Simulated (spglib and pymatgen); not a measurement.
## VMo: one structure

```cif
data_Mo2V2
_chemical_formula_sum 'V2 Mo2'
_space_group_name_H-M_alt 'Cmmm'
_space_group_IT_number 65
_space_group_name_Hall '-C 2 2'
_cell_length_a 3.07456
_cell_length_b 4.44806
_cell_length_c 4.22901
_cell_angle_alpha 90.000
_cell_angle_beta 90.000
_cell_angle_gamma 90.000
loop_
_atom_site_label
_atom_site_type_symbol
_atom_site_symmetry_multiplicity
_atom_site_Wyckoff_symbol
_atom_site_fract_x
_atom_site_fract_y
_atom_site_fract_z
_atom_site_occupancy
V1 V 2 c 0.00000 0.50000 0.50000 1
Mo1 Mo 2 a 0.00000 0.00000 0.00000 1
```

**Question.** Which lines does a powder of this crystal give with Cu Kα radiation (λ = 1.54184 Å)?

**Answer.** Simulated powder pattern, Cu Kα, λ = 1.54184 Å (kinematic, ideal powder, no thermal factors, no anomalous dispersion; the 30 strongest lines at most, above 1 %, up to 2θ = 90°):

| 2θ (°) | d (Å) | I/Imax (%) | hkl |
|---|---|---|---|
| 21.01 | 4.229 | 15 | (001) |
| 35.49 | 2.529 | 8.2 | (110) |
| 40.56 | 2.224 | 27 | (020) |
| 41.61 | 2.171 | 100 | (111) |
| 42.76 | 2.115 | 23 | (002) |
| 46.11 | 1.968 | 4.0 | (021) |
| 56.75 | 1.622 | 4.4 | (112) |
| 60.20 | 1.537 | 7.9 | (200) |
| 60.41 | 1.532 | 16 | (022) |
| 64.50 | 1.445 | 1.5 | (201) |
| 70.51 | 1.336 | 1.2 | (130) |
| 74.51 | 1.274 | 16 | (131) |
| 75.12 | 1.265 | 8.0 | (220) |
| 76.63 | 1.243 | 7.5 | (202) |
| 77.52 | 1.231 | 15 | (113) |
| 79.03 | 1.212 | 1.8 | (221) |
| 86.12 | 1.129 | 1.6 | (132) |
| 87.78 | 1.112 | 2.7 | (040) |

Structure: Materials Project mp-1216323, relaxed with DFT. Worked out with spglib and pymatgen to 0.01 Å.
